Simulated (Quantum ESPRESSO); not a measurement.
```yaml
crystal:
  lattice:
    - [-2.24926, 2.24926, 7.41650]
    - [2.24926, -2.24926, 7.41650]
    - [2.24926, 2.24926, -7.41650]
  atoms:
    - { symbol: Cs, position: [0.64931, 0.64931, 0.00000] }
    - { symbol: Cs, position: [0.35069, 0.35069, 0.00000] }
    - { symbol: Ca, position: [0.00000, 0.00000, 0.00000] }
    - { symbol: F, position: [0.00000, 0.50000, 0.50000] }
    - { symbol: F, position: [0.50000, 0.00000, 0.50000] }
    - { symbol: F, position: [0.84790, 0.84790, 0.00000] }
    - { symbol: F, position: [0.15210, 0.15210, 0.00000] }
```
The geometry is a computed Materials Project entry, not a measured one. It is Cs2CaF4 in I4/mmm; whether this form has been observed was not checked. Stability against distortions was not tested.

A lattice sum over point charges, one formal value an element (Cs +1, Ca +2, F -1), with no Sternheimer factor, costs far less than a self-consistent run. Taken along the main axis of each site's self-consistent tensor, it gives:

```csv
site,"V along that axis, point charges (a.u.)"
"Cs (atoms 1, 2)",-0.002
Ca (atom 3),-0.002
"F1 (atoms 4, 5)",0.069
"F2 (atoms 6, 7)",0.037
```

**Question.** How do the values of the PAW reconstruction of the field gradient on a scalar-relativistic PBE ground state (a modified build of Quantum ESPRESSO, JTH datasets) compare?

**Answer.** 
| site | Vzz, PAW (a.u.) | PAW over point charges |
|---|---|---|
| Cs | -0.267 | – |
| Ca | -0.055 | – |
| F1 | 0.123 | 1.8 |
| F2 | 0.023 | 0.6 |
  Cores are frozen. Against all-electron runs on small test molecules, this scheme's |Vzz| missed by −6 to +4 % (−29 % in KF) on F. Cs, Ca had no test against all-electron runs. Spin–orbit coupling is left out, a limit on Cs.
